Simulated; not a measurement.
Output of an unnamed-code run (abridged):

```
WARN dft: RAYON_NUM_THREADS=1 ignored (pool sized by the plan → 1); use --threads N
Pseudopotentials: kind: paw
Pseudopotential: Zr, paw, valence charge 12
Pseudopotential: O, paw, valence charge 6
Crystal: 3 atoms, lattice volume = 33.465 Å³
Basis set: ecut = 420 eV, 645 PW (Γ), exchange–correlation on 50×50×50 points (8 copies of the dense FFT grid, shifted against one another)
Bands: 16, of which v1, the nominal top of the filled ones, is band 12 counted from 1 (11 counted from 0)
Symmetry: 8 space group operations
Space group: I4mm (ITA 107), of the structure as read, at distance tolerance 3.2e-5 Å
k-points: 59 of 512 (time reversal used)
Initial density: superposition of atomic densities (chi_scale 0.1, normalization cell, long waves kept (reshape's long-wave potential 0.00 eV rms))
Initial wavefunctions: pseudopotential atomic-orbital guess
Eigensolver: davidson
Functional: x = pbe(κ = 0.804, μ = 0.2195149727645171), c = pbe(β = 0.06672455060314922)
SCF iter   1: F=—  HF=-5323.924527 eV  |F-HF|=—  |Δ(HF+E_count)|=         —  Δρ=5.78e-2  dr2=1.11e0  ethr=3.10e-3  ⟨swp⟩=6.0  Hψ=4580  notcnv=0
all-band conjugate gradients solve this SCF's bands
preconditioner: auto → none
SCF iter   2: F=—  HF=-5323.809758 eV  |F-HF|=—  |Δ(HF+E_count)|=   1.15e-1  Δρ=2.51e-2  dr2=1.32e-1  ethr=3.10e-3  ⟨swp⟩=3.0  Hψ=2108  notcnv=0
SCF iter   3: F=—  HF=-5323.846217 eV  |F-HF|=—  |Δ(HF+E_count)|=   3.65e-2  Δρ=6.09e-3  dr2=1.20e-2  ethr=5.51e-4  ⟨swp⟩=2.0  Hψ=1180  notcnv=0
SCF iter   4: F=—  HF=-5323.849022 eV  |F-HF|=—  |Δ(HF+E_count)|=   2.80e-3  Δρ=5.22e-4  dr2=3.94e-5  ethr=5.01e-5  ⟨swp⟩=2.3  Hψ=1546  notcnv=0
SCF iter   5: F=—  HF=-5323.849136 eV  |F-HF|=—  |Δ(HF+E_count)|=   1.14e-4  Δρ=1.23e-4  dr2=1.37e-6  ethr=1.64e-7  ⟨swp⟩=2.2  Hψ=1609  notcnv=0
SCF iter   6: F=-5323.849139 eV  HF=-5323.849139 eV  |F-HF|=4.80e-9  |Δ(HF+E_count)|=   2.29e-6  Δρ=7.83e-6  dr2=1.51e-8  ethr=4.17e-10  ⟨swp⟩=6.2  Hψ=4573  notcnv=0
SCF 1 converged in 6 iterations: F = -5323.849139 eV  dr2 = 1.51e-8
SCF converged after 6 iterations
Free energy (F): -5323.849139 eV
Harris-Foulkes:  -5323.849139 eV  (|F-HF|=4.80e-9)
Internal energy: -5323.849139 eV  (E = F + TS)
E sigma→0 (E₀):  -5323.849139 eV
Fermi energy:    13.529690 eV
--- Per-component energies (eV) ---
  E_band       = -67.784459
  E_kinetic    = 655.070131
  E_local      = -1124.174155  (includes V_loc(G=0)·N_el)
  E_nonlocal   = 175.938599
  E_hartree    = 386.857142
  E_xc         = -300.085205
  E_vxc        = -368.411680  (∫ρ·V_xc dr)
  E_paw        = -3288.429160  (= ΣΔE_a)
  E_vpaw       = -179.924182  (= ΣTr[D̂ρ^β])
  E_aug_tail   = 0.001539  (compensation charges beyond the density's cutoff)
  E_ewald      = -1829.028030
  E_smearing   = -0.000000  (= −TS)
  E_closure    = -0.000000  (closes the sum)
  Σ components = -5323.849139   (vs F -5323.849139, Δ=0.00e0)
--- Forces (eV/Å), atoms counted from 1 ---
  atom   1  Zr     0.00000000     0.00000000    -0.21145131
  atom   2  O     -0.00000000    -0.00000000     0.10573649
  atom   3  O     -0.00000000     0.00000000     0.10573649
  max |Σ_I F_I| component: 2.17e-5 eV/Å
--- Stress (GPa, compression-positive) ---
        0.315477       0.000000       0.000000
        0.000000       0.315477       0.000000
        0.000000      -0.000000       0.309276
  P = ⅓ Tr σ = 0.3134 GPa (3.134 kbar)
  The stress holds the Pulay correction. Without it, at fixed plane waves, as pw.x and ABINIT print it: P = -0.1007 GPa
--- Band table (eV; the first three rows and the last of 59) ---
  k-point 0: bands = ["-36.2881", "-14.1047", "-14.1036", "-14.1036", "-6.2649", "-3.7676", "6.7171", "6.7171", "6.7206", "11.2941", "11.3271", "11.3271", "15.1824", "15.2374", "18.3191", "21.0333"]
  k-point 1: bands = ["-36.2817", "-14.2082", "-14.1139", "-14.1133", "-6.0569", "-3.9167", "6.8469", "6.8643", "7.1436", "10.9264", "11.0543", "11.0659", "15.4589", "15.5003", "18.7884", "20.5185"]
  k-point 2: bands = ["-36.2664", "-14.4433", "-14.1377", "-14.1367", "-5.6048", "-4.1888", "7.2119", "7.2263", "8.1009", "10.2177", "10.5716", "10.5753", "15.8588", "15.8775", "18.5675", "20.4111"]
  k-point 58: bands = ["-36.2303", "-14.7941", "-14.2677", "-14.2677", "-4.9413", "-4.2318", "6.0245", "8.7338", "8.7338", "10.3700", "10.3700", "11.8484", "15.6185", "16.5154", "17.5905", "19.0172"]
```

The structure:

```
CELL_PARAMETERS angstrom
      0.00000     2.55773     2.55773
      2.55773     0.00000     2.55773
      2.55773     2.55773     0.00000
ATOMIC_POSITIONS crystal
  Zr 0.00977 0.00977 0.99023
  O  0.25000 0.25000 0.25000
  O  0.75000 0.75000 0.75000
```

Task: Write an input that gives this output.

Result: Other spellings and defaults could give the same log, and not every line can be read from it. The input that was run (DFT, PBE, plane waves, PAW files):

Input for the unnamed code:
```yaml
crystal:
  lattice:
    - [0.00000000, 2.55772500, 2.55772500]
    - [2.55772500, 0.00000000, 2.55772500]
    - [2.55772500, 2.55772500, 0.00000000]
  atoms:
    - { symbol: Zr, position: [0.00977400, 0.00977400, -0.00977400] }
    - { symbol: O, position: [0.25000000, 0.25000000, 0.25000000] }
    - { symbol: O, position: [0.75000000, 0.75000000, 0.75000000] }
basis:
  ecutwfc: 420.0
kpoints:
  mp_grid: { grid: [8, 8, 8] }
hamiltonian:
  xc: pbe
  pseudopotentials: { paw: { folder: ./paw }, kind: paw }
scf:
  occupations: { method: fermi_dirac, width: 0.01 }
output:
  forces: true
  eigenvalues: true
  stress: true
```

The starting cell has typed, rounded lattice constants, without a prior relaxation at this level. Its lattice was rescaled by up to half a per cent. One atom was moved a little off its site on purpose. The unnamed code's pressure includes its estimate of the finite-basis (Pulay) stress.

The unnamed code is a quantum-chemistry and plane-wave program.
